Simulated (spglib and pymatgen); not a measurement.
## CaBiO$_{3}$ in R-3

Space group R-3, hexagonal axes (No. 148); a = 5.9391 Å, b = 5.9391 Å, c = 15.3760 Å, α = 90.00°, β = 90.00°, γ = 120.00°

```
atom  site  symmetry       x       y       z
----  ----  --------  ------  ------  ------
Ca      6c        3.  0.0000  0.0000  0.1376
Bi      6c        3.  0.0000  0.0000  0.3533
O      18f         1  0.0126  0.2948  0.2545
```

All O atoms are moved by 0.15 Å along [010], the rest is kept.

### Question
Give the symmetry of the changed crystal and its independent sites.

### Answer
Triclinic, point group 1 (order 1, from 6), Pearson symbol aP10. Geometry alone; nothing is said of energy. Sites in one of the equivalent settings:

Space group P1 (No. 1); a = b = 5.939 Å, c = 6.167 Å, α = β = 61.21°, γ = 60.00°

```
atom  site  symmetry       x       y       z
----  ----  --------  ------  ------  ------
Ca      1a         1  0.8624  0.8624  0.4128
Ca      1a         1  0.1376  0.1376  0.5872
Bi      1a         1  0.6467  0.6467  0.0598
Bi      1a         1  0.3533  0.3533  0.9402
O       1a         1  0.5367  0.2418  0.2366
O       1a         1  0.4633  0.7077  0.7634
O       1a         1  0.2670  0.9344  0.2366
O       1a         1  0.7329  0.0151  0.7634
O       1a         1  0.9596  0.5114  0.2366
O       1a         1  0.0404  0.4381  0.7634
```

Coordinates from mp-867749 of the Materials Project (computed, not measured). By spglib and pymatgen, symprec 0.01 Å.
